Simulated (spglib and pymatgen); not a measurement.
**CaHoV₂O₆ structure problem**

```cif
data_Ca2Ho2O12V4
_chemical_formula_sum 'Ca2 Ho2 V4 O12'
_space_group_name_H-M_alt 'Pc'
_space_group_IT_number 7
_space_group_name_Hall 'P -2yc'
_cell_length_a 5.34993
_cell_length_b 5.58104
_cell_length_c 9.27198
_cell_angle_alpha 90.000
_cell_angle_beta 124.493
_cell_angle_gamma 90.000
loop_
_atom_site_label
_atom_site_type_symbol
_atom_site_symmetry_multiplicity
_atom_site_Wyckoff_symbol
_atom_site_fract_x
_atom_site_fract_y
_atom_site_fract_z
_atom_site_occupancy
Ca1 Ca 2 a 0.26540 0.30320 0.25150 1
Ho1 Ho 2 a 0.72730 0.18370 0.74890 1
V1 V 2 a 0.00150 0.25350 0.49990 1
V2 V 2 a 0.49920 0.74620 0.49990 1
O1 O 2 a 0.12720 0.72010 0.23870 1
O2 O 2 a 0.75520 0.55380 0.44440 1
O3 O 2 a 0.35850 0.55690 0.05300 1
O4 O 2 a 0.65760 0.04080 0.45030 1
O5 O 2 a 0.25830 0.03910 0.05230 1
O6 O 2 a 0.84990 0.21570 0.26110 1
```

Q: Which lines does a powder of this crystal give with Cu Kα1 radiation (λ = 1.54056 Å)?

A: Simulated powder pattern, Cu Kα1, λ = 1.54056 Å (kinematic, ideal powder, no thermal factors, no anomalous dispersion; the 30 strongest lines at most, above 1 %, up to 2θ = 90°):

```csv
2θ (°),d (Å),I/Imax (%),hkl
15.87,5.581,11,(010)
19.68,4.507,61,(011)
20.12,4.409,36,(100)
20.37,4.356,37,(-1 0 2)
23.01,3.862,15,(-1 1 1)
23.26,3.821,12,(002)
25.73,3.460,17,(110)
25.93,3.434,17,(-1 1 2)
32.05,2.791,38,(020)
32.79,2.729,100,(111)
33.11,2.704,94,(-1 1 3)
33.47,2.675,47,(-2 0 2)
34.18,2.621,20,(021)
36.28,2.474,10,(-1 2 1)
38.83,2.317,11,(013)
38.99,2.308,16,(-2 1 1)
39.27,2.292,15,(-2 1 3)
39.97,2.254,11,(022)
47.02,1.931,43,(-2 2 2)
47.55,1.910,31,(004)
48.34,1.881,13,(023)
48.48,1.876,11,(-2 2 1)
48.71,1.868,11,(-2 2 3)
53.41,1.714,16,(130)
53.52,1.711,16,(-1 3 2)
58.50,1.576,17,(024)
59.00,1.564,11,(202)
59.21,1.559,23,(-3 1 1)
59.81,1.545,33,(-3 1 5)+(-2 0 6)
69.48,1.352,10,(-2 2 6)
```

Structure: Materials Project mp-1041222, relaxed with DFT. Analysis: spglib and pymatgen, 0.01 Å.
